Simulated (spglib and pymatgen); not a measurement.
**YbCdNi$_{4}$ in F-43m**

Space group F-43m (No. 216); a = b = c = 6.9056 Å, α = β = γ = 90.00°

```
atom  site  symmetry       x       y       z
----  ----  --------  ------  ------  ------
Yb      4d      -43m  0.7500  0.7500  0.7500
Cd      4a      -43m  0.0000  0.0000  0.0000
Ni     16e       .3m  0.1249  0.1249  0.3751
```

Task: List all atoms of the conventional cell.

Result: 24 atoms, in fractional coordinates:

```csv
atom,x,y,z
Yb,0.2500,0.2500,0.7500
Yb,0.2500,0.7500,0.2500
Yb,0.7500,0.2500,0.2500
Yb,0.7500,0.7500,0.7500
Cd,0.0000,0.0000,0.0000
Cd,0.0000,0.5000,0.5000
Cd,0.5000,0.0000,0.5000
Cd,0.5000,0.5000,0.0000
Ni,0.1250,0.1250,0.3750
Ni,0.1250,0.3750,0.1250
Ni,0.1250,0.6250,0.8750
Ni,0.1250,0.8750,0.6250
Ni,0.3750,0.1250,0.1250
Ni,0.3750,0.3750,0.3750
Ni,0.3750,0.6250,0.6250
Ni,0.3750,0.8750,0.8750
Ni,0.6250,0.1250,0.8750
Ni,0.6250,0.3750,0.6250
Ni,0.6250,0.6250,0.3750
Ni,0.6250,0.8750,0.1250
Ni,0.8750,0.1250,0.6250
Ni,0.8750,0.3750,0.8750
Ni,0.8750,0.6250,0.1250
Ni,0.8750,0.8750,0.3750
```

Coordinates from mp-1077738 of the Materials Project (computed, not measured). By spglib and pymatgen, symprec 0.01 Å.
